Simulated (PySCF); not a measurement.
AlH2, SMILES [AlH2], multiplicity 2. The structure is a stationary point at PBE-D3(BJ)/def2-TZVPD. The spin state was assumed, not searched. The isomer is the one that the SMILES or the coordinates give; other isomers of the formula were not compared.

The numbers are results of PBE-D3(BJ)/def2-TZVPD (PySCF), not measurements.

Harmonic wavenumbers (cm⁻¹): 739, 1755, 1803. Rotational constants (GHz): 389.3, 130.8, 97.91; symmetry number 2.

Work out the zero-point energy and the ideal-gas rigid-rotor harmonic-oscillator thermochemistry at 298.15 K and 1 atm.

ZPE = ½ Σ hcν = ½ × 4297 cm⁻¹ = 25.70 kJ/mol. H − E(el) = 35.88 kJ/mol. Entropy in J/(mol K): translation 150.74, rotation 56.29, vibration 1.13, spin 5.76, total 213.92. G − E(el) = -27.90 kJ/mol. Cp = 36.65 J/(mol K).
